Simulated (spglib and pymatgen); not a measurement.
YMgAlGe$_{2}$: a form to analyse

A powder of YMgAlGe2 is trigonal.

Simulated powder pattern, Mo Kα, λ = 0.71073 Å (kinematic, ideal powder, no thermal factors, no anomalous dispersion; the 18 strongest lines at most, above 1 %, up to 2θ = 45°):

| 2θ (°) | I/Imax (%) |
|---|---|
| 5.92 | 17 |
| 12.43 | 100 |
| 16.15 | 81 |
| 18.98 | 72 |
| 20.95 | 39 |
| 22.75 | 20 |
| 25.01 | 24 |
| 26.15 | 8.2 |
| 28.41 | 16 |
| 29.79 | 18 |
| 30.64 | 15 |
| 31.59 | 23 |
| 31.94 | 11 |
| 33.18 | 13 |
| 34.39 | 17 |
| 38.50 | 8.0 |
| 42.00 | 8.7 |
| 42.28 | 8.1 |

Task: Assign Miller indices and find the cell.

Result: Centring P, a = b = 4.3114 Å, c = 6.8835 Å, α = β = 90.00°, γ = 120.00°. Lines: 5.92° (0001), 12.43° (0 1 -1 1)+(1 0 -1 1), 16.15° (0 1 -1 2)+(1 0 -1 2), 18.98° (1 1 -2 0), 20.95° (1 0 -1 3)+(0 1 -1 3), 22.75° (2 0 -2 1)+(0 2 -2 1), 25.01° (2 0 -2 2)+(0 2 -2 2), 26.15° (1 1 -2 3), 28.41° (0 2 -2 3)+(2 0 -2 3), 29.79° (1 2 -3 1)+(2 1 -3 1), 30.64° (1 1 -2 4), 31.59° (1 2 -3 2)+(2 1 -3 2), 31.94° (0 1 -1 5)+(1 0 -1 5), 33.18° (3 0 -3 0), 34.39° (2 1 -3 3)+(1 2 -3 3), 38.50° (2 2 -4 0), 42.00° (3 1 -4 2)+(1 3 -4 2), 42.28° (1 2 -3 5)+(2 1 -3 5). The structure behind the pattern has space group P3m1 (No. 156); the lines alone need not fix it.

The structure is the DFT-relaxed one (GGA, GGA+U or r2SCAN) of Materials Project entry mp-1215910. Analysis: spglib and pymatgen, 0.01 Å.
